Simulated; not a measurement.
Cell A: MgO (rock salt, Fm-3m), 64 atoms in the cell, the relaxed perfect crystal repeated, atoms not moved again, k-point mesh 3×3×3 on the run's own vectors.

Cell B: a supercell of 64 sites of MgO (rock salt, Fm-3m) with one empty O site amid 6 Mg; spin state with PBE: run without spin, k-point mesh 3×3×3.
```
CELL_PARAMETERS angstrom
      8.50872     0.00000     0.00000
      0.00000     8.50872     0.00000
      0.00000     0.00000     8.50872
ATOMIC_POSITIONS crystal
  Mg 0.99997 0.00000 0.00000
  O  0.25000 0.00000 0.00000
  Mg 0.00007 0.25007 0.25007
  O  0.25000 0.24938 0.24938
  Mg 0.25000 0.00000 0.24960
  O  0.00004 0.00000 0.25004
  Mg 0.25000 0.24960 0.00000
  O  0.00004 0.25004 0.00000
  Mg 0.99960 0.00000 0.50000
  O  0.25000 0.00000 0.50000
  Mg 0.00007 0.25007 0.74993
  O  0.25000 0.24938 0.75062
  Mg 0.25000 0.00000 0.75040
  O  0.00004 0.00000 0.74996
  Mg 0.25000 0.24833 0.50000
  O  0.99938 0.24938 0.50000
  Mg 0.99960 0.50000 0.00000
  O  0.25000 0.50000 0.00000
  Mg 0.00007 0.74993 0.25007
  O  0.25000 0.75062 0.24938
  Mg 0.25000 0.50000 0.24833
  O  0.99938 0.50000 0.24938
  Mg 0.25000 0.75040 0.00000
  O  0.00004 0.74996 0.00000
  Mg 0.99833 0.50000 0.50000
  Mg 0.00007 0.74993 0.74993
  O  0.25000 0.75062 0.75062
  Mg 0.25000 0.50000 0.75167
  O  0.99938 0.50000 0.75062
  Mg 0.25000 0.75167 0.50000
  O  0.99938 0.75062 0.50000
  Mg 0.50003 0.00000 0.00000
  O  0.75000 0.00000 0.00000
  Mg 0.49993 0.25007 0.25007
  O  0.75000 0.25004 0.25004
  Mg 0.75000 0.00000 0.24997
  O  0.49996 0.00000 0.25004
  Mg 0.75000 0.24997 0.00000
  O  0.49996 0.25004 0.00000
  Mg 0.50040 0.00000 0.50000
  O  0.75000 0.00000 0.50000
  Mg 0.49993 0.25007 0.74993
  O  0.75000 0.25004 0.74996
  Mg 0.75000 0.00000 0.75003
  O  0.49996 0.00000 0.74996
  Mg 0.75000 0.24960 0.50000
  O  0.50062 0.24938 0.50000
  Mg 0.50040 0.50000 0.00000
  O  0.75000 0.50000 0.00000
  Mg 0.49993 0.74993 0.25007
  O  0.75000 0.74996 0.25004
  Mg 0.75000 0.50000 0.24960
  O  0.50062 0.50000 0.24938
  Mg 0.75000 0.75003 0.00000
  O  0.49996 0.74996 0.00000
  Mg 0.50167 0.50000 0.50000
  O  0.75000 0.50000 0.50000
  Mg 0.49993 0.74993 0.74993
  O  0.75000 0.74996 0.74996
  Mg 0.75000 0.50000 0.75040
  O  0.50062 0.50000 0.75062
  Mg 0.75000 0.75040 0.50000
  O  0.50062 0.75062 0.50000
```

Cell C: a supercell of 64 sites of MgO (rock salt, Fm-3m) with one empty O site amid 6 Mg; one empty Mg site amid 6 O; the closest two of these centres are 2.1 Å apart; spin state with PBE: run without spin, k-point mesh 3×3×3.
```xyz
62
Lattice="8.5087 0.0000 0.0000 0.0000 8.5087 0.0000 0.0000 0.0000 8.5087" Properties=species:S:1:pos:R:3 pbc="T T T"
Mg     0.0066     0.0134     0.0000
O      2.1272    -0.0345     0.0000
Mg     0.0576     2.1299     2.1847
O      2.1272     2.1693     2.0100
Mg     2.1272     0.1018     2.1886
O      0.0119    -0.0087     2.1391
Mg     2.1272     2.0892     0.0000
O     -0.0162     2.1368     0.0000
Mg     0.0614     0.1018     4.2544
O      2.1272    -0.0472     4.2544
Mg     0.0576     2.1299     6.3240
O      2.1272     2.1693     6.4987
Mg     2.1272     0.1018     6.3201
O      0.0119    -0.0087     6.3697
O     -0.1172     2.1693     4.2544
Mg    -0.0151     4.2351     0.0000
O      2.1272     4.2933     0.0000
Mg     0.0155     6.3806     2.1427
O      2.1272     6.2949     2.1818
Mg     2.1272     4.2007     1.9644
O      0.0449     4.2520     2.1720
Mg     2.1272     6.4070     0.0000
O      0.0062     6.3635     0.0000
Mg    -0.1627     4.2007     4.2544
Mg     0.0155     6.3806     6.3660
O      2.1272     6.2949     6.3270
Mg     2.1272     4.2007     6.5443
O      0.0449     4.2520     6.3367
Mg     2.1272     6.5396     4.2544
O      0.0546     6.2949     4.2544
Mg     4.2478     0.0134     0.0000
O      6.3815    -0.0179     0.0000
Mg     4.1968     2.1299     2.1847
O      6.3815     2.1368     2.1110
Mg     6.3815     0.0134     2.1338
O      4.2425    -0.0087     2.1391
Mg     6.3815     2.1099     0.0000
O      4.2706     2.1368     0.0000
Mg     4.1929     0.1018     4.2544
O      6.3815    -0.0345     4.2544
Mg     4.1968     2.1299     6.3240
O      6.3815     2.1368     6.3978
Mg     6.3815     0.0134     6.3749
O      4.2425    -0.0087     6.3697
Mg     6.3815     2.0892     4.2544
O      4.3716     2.1693     4.2544
Mg     4.2695     4.2351     0.0000
O      6.3815     4.2661     0.0000
Mg     4.2388     6.3806     2.1427
O      6.3815     6.3635     2.1334
Mg     6.3815     4.2351     2.1120
O      4.2095     4.2520     2.1720
Mg     6.3815     6.3907     0.0000
O      4.2481     6.3635     0.0000
Mg     4.4171     4.2007     4.2544
O      6.3815     4.2933     4.2544
Mg     4.2388     6.3806     6.3660
O      6.3815     6.3635     6.3753
Mg     6.3815     4.2351     6.3967
O      4.2095     4.2520     6.3367
Mg     6.3815     6.4070     4.2544
O      4.1998     6.2949     4.2544
```

Plane-wave PAW calculations with the program, its PAW set soft_1, cutoff 500 eV. The structures are at rest with PBE, within the held lattices; other levels are single points on them. Neutral cells; Fermi-Dirac smearing of at most 0.05 eV in the solids, energies taken to zero width. The lattices are those relaxed with PBE, so at other levels the solids can be strained. Larger cells are relaxed from a start prepared with the learned potential CHGNet, on a coarser mesh till forces fall under 0.03 eV/Å, which some starts already meet. No structure search was made; lower ones may exist. No correction for cell size. A dispersion term ran beside these levels; it doesn't touch the electrons. Gaps are highest filled to lowest empty Kohn-Sham level on the run's k-point mesh, states of defects and surfaces included; edges off the mesh make the true gap smaller, and under 0.08 eV counts as none; a gap is called direct where the least direct separation is within 0.02 eV of it.

Q: Rank these by band gap (eV) (lowest first), as r2SCAN gives it.

A: B (3.05), C (3.17), A (5.35)
